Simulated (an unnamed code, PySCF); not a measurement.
Caution: the highest occupied level lies above zero, so the state may not be bound. This triplet is an excited state, 1.08 eV above the relaxed singlet at the level composite: frozen-core CCSD(T) with HF/aug-cc-pVQZ and the correlation energy extrapolated as X^-3 from aug-cc-pVTZ and aug-cc-pVQZ, plus CCSDT(Q) minus CCSD(T) in aug-cc-pVDZ // PBE0-D3(BJ)/def2-TZVPD (unnamed code).

HAlF, SMILES `[F][AlH-]` (excited triplet) (charge -1, multiplicity 3)

These are PBE0-D3(BJ)/def2-TZVPD (PySCF 2.14.0) values and carry that method's errors.

```yaml
highest_occupied_spin_orbital: 1.68 eV
total_energy: -342.7392 Ha
cost: about 17 core-seconds (a rough figure)
```

```xyz
3

F      1.4360    -0.2497     0.0000
Al    -0.0588     0.6008     0.0000
H     -1.3772    -0.3511     0.0000
```
Charge -1, spin multiplicity 3.
